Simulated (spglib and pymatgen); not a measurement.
Space group R-3m, hexagonal axes (No. 166); a = 3.788 Å, b = 3.788 Å, c = 17.012 Å, α = 90.00°, β = 90.00°, γ = 120.00°

```json
[
 {"atom": "Pr", "site": "3b", "symmetry": "-3m", "x": "0.0000", "y": "0.0000", "z": "0.5000"},
 {"atom": "Cu", "site": "3a", "symmetry": "-3m", "x": "0.0000", "y": "0.0000", "z": "0.0000"},
 {"atom": "O", "site": "6c", "symmetry": "3m", "x": "0.0000", "y": "0.0000", "z": "0.1058"}
]
```

Task: What layers does a cut along (001) meet, and what is the surface unit cell?

Result: Surface mesh 3.788 Å × 3.788 Å, angle 120.0°, area 12.43 Å². The stacking repeats (up to a lateral shift) every 5.671 Å. Layers (atoms within 0.1 Å grouped), per mesh:

```json
[
 {"layer": "1", "height (Å)": "0.00", "atoms": "Cu", "gap to next (Å)": "1.80"},
 {"layer": "2", "height (Å)": "1.80", "atoms": "O", "gap to next (Å)": "1.04"},
 {"layer": "3", "height (Å)": "2.84", "atoms": "Pr", "gap to next (Å)": "1.04"},
 {"layer": "4", "height (Å)": "3.87", "atoms": "O", "gap to next (Å)": "1.80"}
]
```

Structure: Materials Project mp-13694, relaxed with DFT. By spglib and pymatgen, symprec 0.01 Å.
